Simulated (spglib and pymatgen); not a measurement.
Space group P6₃/mmc (No. 194); a = b = 4.057 Å, c = 16.102 Å, α = β = 90.00°, γ = 120.00°

| atom | site | symmetry | x | y | z |
|---|---|---|---|---|---|
| Cs | 2c | -6m2 | 0.3333 | 0.6667 | 0.2500 |
| Ho | 2a | -3m. | 0.0000 | 0.0000 | 0.0000 |
| S | 4f | 3m. | 0.6667 | 0.3333 | 0.0905 |

All S atoms are moved by 0.15 Å along [001], the rest is kept.

Task: Which space group has the crystal after this change?

Result: Hexagonal, point group 6mm (order 12, from 24), Pearson symbol hP8. (No energy is implied.) Sites in one of the equivalent settings:

Space group P6₃mc (No. 186); a = b = 4.0574 Å, c = 16.1017 Å, α = β = 90.00°, γ = 120.00°

```json
[
 {"atom": "Cs", "site": "2b", "symmetry": "3m.", "x": "0.3333", "y": "0.6667", "z": "0.2500"},
 {"atom": "Ho", "site": "2a", "symmetry": "3m.", "x": "0.0000", "y": "0.0000", "z": "0.0000"},
 {"atom": "S", "site": "2b", "symmetry": "3m.", "x": "0.6667", "y": "0.3333", "z": "0.4188"},
 {"atom": "S", "site": "2b", "symmetry": "3m.", "x": "0.6667", "y": "0.3333", "z": "0.0998"}
]
```

Coordinates from mp-1078726 of the Materials Project (computed, not measured). Worked out with spglib and pymatgen to 0.01 Å.
